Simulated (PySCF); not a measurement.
Excitations are Tamm–Dancoff values on a coarser integration grid. The basis has no diffuse functions, so Rydberg states are missing or too high.

Cartesian coordinates (Å):
SMILES: F[Si](F)(F)Cl
```xyz
5

F     -0.5382     1.4618    -0.4133
Si    -0.0716     0.0038    -0.0017
F     -0.6549    -1.0280    -1.0543
F     -0.6758    -0.3350     1.4242
Cl     1.9405    -0.1025     0.0450
```
Charge 0, spin multiplicity 1.

**Question.** What is the computed S1–T1 gap (TDA), HOMO–LUMO gap, S1 oscillator strength, dipole moment and HOMO (PySCF 2.14.0 with PBE-D3(BJ)/def2-TZVP)?

**Answer.** 
```yaml
S1–T1 gap (TDA): 0.48 eV
HOMO–LUMO gap: 7.99 eV
S1 oscillator strength: 0.016
dipole_moment: 0.65 D
HOMO: -8.92 eV
```
